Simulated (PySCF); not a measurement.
Excitations are Tamm–Dancoff values on a coarser integration grid. The basis has no diffuse functions, so Rydberg states are missing or too high.

Cartesian coordinates (Å):
```xyz
15

Ga    -0.0389    -0.1451     0.3857
C     -0.8611    -1.8251    -0.2880
H     -0.2262    -2.3423    -1.0240
H     -1.8544    -1.6622    -0.7341
H     -0.9975    -2.5141     0.5624
C      1.9204    -0.0993     0.7180
H      2.1224    -0.5795     1.6902
H      2.3169     0.9262     0.7758
H      2.4924    -0.6546    -0.0414
C     -1.1976     1.2018     1.2775
H     -0.7310     2.1980     1.3243
H     -1.3748     0.8784     2.3170
H     -2.1835     1.2982     0.7969
O      0.0686     1.4474    -2.6670
C      0.0360     0.9268    -1.6698
```
Charge 0, multiplicity 1.

Problem. Estimate the S1 excitation (TDA), mean C–O bond length of the carbonyls, HOMO–LUMO gap, LUMO and total energy that M06-2X/def2-TZVP // PBE0-D3(BJ)/def2-SVP (PySCF) returns for this input.

Solution. 
The S1 excitation (TDA) is 5.21 eV and the mean C–O bond length of the carbonyls comes out as 2.127 bohr. The HOMO–LUMO gap is 7.75 eV and the LUMO is -0.65 eV. The total energy comes out as -58719.34 eV.
